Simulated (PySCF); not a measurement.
## Exercise with solution: chemical shift, span and skew from a shielding tensor

C2H2, SMILES [C]=C (connectivity only; charge and spin as stated), neutral, multiplicity 1. Atoms are numbered in the order given.

```xyz
4

C      0.0000     0.0000    -0.4747
C      0.0000     0.0000     0.8158
H      0.0000    -0.9401    -1.0233
H      0.0000     0.9401    -1.0233
```
Charge 0, spin multiplicity 1.

The structure is a stationary point at PBE0-D3(BJ)/def2-TZVPD. The isomer is the one that the SMILES or the coordinates give; other isomers of the formula were not compared.

GIAO shieldings from KT2/pcSseg-2 (PySCF), non-relativistic, no solvent. The symmetric part of the tensor of C1 has the principal values -56.3, 108.0, 223.6 ppm. The same nucleus in TMS has σ = 184.2 ppm at this level (PySCF, at its B3LYP-D3(BJ)/def2-TZVP geometry).

Work out the isotropic shielding, the ¹³C shift against TMS, the span and the skew.


σ(iso) = (σ11 + σ22 + σ33)/3 = 91.8 ppm. δ = σ(ref) − σ(iso) = 184.2 − (91.8) = 92.4 ppm.
Span Ω = σ33 − σ11 = 279.9 ppm. Skew κ = 3(σ(iso) − σ22)/Ω = -0.17. Tumbling in solution averages the tensor to δ; in a static solid the shielding alone would spread this spin-1/2 line over Ω.
